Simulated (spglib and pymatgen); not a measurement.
This cell was written in a non-standard basis with a shifted origin.

```xyz
5
Lattice="-5.1083 1.1067 -3.3296 0.2797 0.0166 -6.1909 -4.0157 -1.7442 -0.1861" Properties=species:S:1:pos:R:3 pbc="T T T"
Cd    -0.0914     0.0325    -5.2641
F     -4.6533    -0.2862    -7.0219
F     -4.7932    -0.2945    -3.9265
F     -2.0992    -0.8396    -5.3571
K     -2.2391    -0.8479    -2.2617
```

**Question.** Find the space group, the conventional cell and the occupied Wyckoff positions.

**Answer.** Cubic, point group m-3m, Pearson symbol cP5, cubic perovskite structure; the primitive cell holds 5 atoms. Sites, in one of the equivalent choices of origin:

Space group Pm-3m (No. 221); a = 4.3821 Å, b = 4.3821 Å, c = 4.3821 Å, α = 90.00°, β = 90.00°, γ = 90.00°

```csv
atom,site,symmetry,x,y,z
K,1a,m-3m,0.0000,0.0000,0.0000
Cd,1b,m-3m,0.5000,0.5000,0.5000
F,3c,4/mm.m,0.0000,0.5000,0.5000
```

The structure is the DFT-relaxed one (GGA, GGA+U or r2SCAN) of Materials Project entry mp-10175. Worked out with spglib and pymatgen to 0.01 Å.
